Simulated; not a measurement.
Input for the program: R-CCSD(T)/aug-cc-pV(D+d)Z on C2H3N (SMILES CC#N) with ghost functions, monomers drawn apart or pushed together. Files ending in .json are basis or fitting sets from the Basis Set Exchange.

Input for the program:
```yaml
crystal:
  periodic: [false, false, false]
  atoms:
    - {symbol: C, position_ang: [1.26887789, 0.40193936, 3.54622164]}
    - {symbol: C, position_ang: [-0.04500226, -0.06054950, 3.13135786]}
    - {symbol: N, position_ang: [-1.08181579, -0.42166154, 2.79023291]}
    - {symbol: H, position_ang: [1.86519500, -0.43520526, 3.90978086]}
    - {symbol: H, position_ang: [1.77552282, 0.85865010, 2.69543472]}
    - {symbol: H, position_ang: [1.17388441, 1.13968206, 4.34328538]}
basis:
  gaussian:
    orbitals: aug-cc-pV_D+d_Z.json
    ghost_atoms:
      - {symbol: P, position_ang: [0.22906964, 0.89452409, 0.17400230]}
      - {symbol: H, position_ang: [-0.26170783, -0.39410223, -0.14520130]}
      - {symbol: H, position_ang: [-1.05944408, 1.44542373, 0.37322003]}
      - {symbol: H, position_ang: [0.31329521, 1.31271095, -1.17919570]}
magnetization: {spin_polarized: false}
correlation: {method: ccsd_t, electrons: outside_noble_gas}
scf: {lower_state_search: off}
```

It printed:

```
WARN dft: RAYON_NUM_THREADS=1 ignored (pool sized by the plan → 1); use --threads N
Functional definition: HF
these checks for a lower state are left out or cut short: stability, starts, cluster_reference, orbital_swaps, neighbouring_geometries, increment
integrals: 0.43 GiB planned
1388 factors; integrals over basis functions are off by at most 1.1e-3 eV
mean field: 0.36 GiB planned
mean field evaluation 1: about -3587.7180 eV, gradient 3.1e1 eV
mean field evaluation 2: about -3587.7203 eV, gradient 3.1e1 eV
mean field evaluation 4: about -3590.2970 eV, gradient 4.6e0 eV
mean field evaluation 8: about -3590.3719 eV, gradient 2.7e-4 eV
mean field -3590.37193453 eV, -131.9437349526 hartree, gradient 3.0e-6 eV, S^2 0.000000; 0 other end points of the search recorded, 0 dependent functions left out
3 core orbitals not correlated
reference -3590.37193453 eV, -131.9437349526 hartree; 8, 8 occupied and 144, 144 virtual orbitals, 1388 factors
second order -11.90813222 eV of doubles, -0.00000000 eV of singles
coupled cluster: 1.23 GiB planned
cycle   1  -12.00929874 eV  change   -1.0e-1 eV  update   8.6e-2
cycle   2  -12.38514071 eV  change   -3.8e-1 eV  update   2.6e-2
cycle   3  -12.47356288 eV  change   -8.8e-2 eV  update   1.2e-2
cycle   4  -12.47396742 eV  change   -4.0e-4 eV  update   3.3e-3
cycle   5  -12.47697390 eV  change   -3.0e-3 eV  update   1.3e-3
cycle   6  -12.47715160 eV  change   -1.8e-4 eV  update   2.9e-4
cycle   7  -12.47718574 eV  change   -3.4e-5 eV  update   8.4e-5
cycle   8  -12.47724226 eV  change   -5.7e-5 eV  update   2.5e-5
cycle   9  -12.47725223 eV  change   -1.0e-5 eV  update   8.2e-6
perturbative correction -0.50630841 eV, -0.0186064910 hartree
Total energy: -3603.35549518 eV, -132.4208720058 hartree
Checks for a lower state left out: stability, starts, cluster_reference, orbital_swaps, neighbouring_geometries, increment
```

The run converged.

Cost: roughly 25 core-seconds.
